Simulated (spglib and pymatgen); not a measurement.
Space group Fm-3m (No. 225); a = b = c = 12.2478 Å, α = β = γ = 90.00°

```json
[
 {"atom": "Sm", "site": "8c", "symmetry": "-43m", "x": "0.2500", "y": "0.2500", "z": "0.2500"},
 {"atom": "Sm", "site": "4a", "symmetry": "m-3m", "x": "0.0000", "y": "0.0000", "z": "0.0000"},
 {"atom": "P", "site": "24e", "symmetry": "4m.m", "x": "0.0000", "y": "0.0000", "z": "0.2626"},
 {"atom": "Pd", "site": "32f", "symmetry": ".3m", "x": "0.3855", "y": "0.3855", "z": "0.3855"},
 {"atom": "Pd", "site": "48h", "symmetry": "m.m2", "x": "0.0000", "y": "0.1733", "z": "0.1733"}
]
```

Question: Decompose the zone-centre vibrations into irreducible representations and say which are IR or Raman active.

Answer: Point group m-3m, 29 atoms in the primitive cell, 87 modes. Γ = 3A1g + A2g + 4Eg + 4T1g + 6T2g + 2A2u + 2Eu + 9T1u + 4T2u. Acoustic: T1u. IR active: 8T1u. Raman active: 3A1g + 4Eg + 6T2g. Silent: A2g + 4T1g + 2A2u + 2Eu + 4T2u. (Labels as in phonopy's character tables, standard setting.)

The structure is the DFT-relaxed one (GGA, GGA+U or r2SCAN) of Materials Project entry mp-1208970. Worked out with spglib and pymatgen to 0.01 Å.
